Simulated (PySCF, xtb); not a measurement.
C3H8ClFSi, SMILES F[Si@@H](C)CCCl.

GFN2-xTB in xtb 6.7.1 at its own geometry gives an orbital gap of 6.16 eV and a dipole moment of 3.74 D.

Coordinates come from a ωB97X-D3(BJ)/def2-SVP optimisation. The structure was generated by enumeration; whether it is a known compound was not checked. One conformer was computed; it need not be the lowest.

**Question.** What does PBE/def2-TZVP (PySCF) give? (The exact figures need the calculation; the answer reports its results.)

**Answer.** gap 6.58 eV (levels -6.92 and -0.34 eV), dipole 3.41 D.
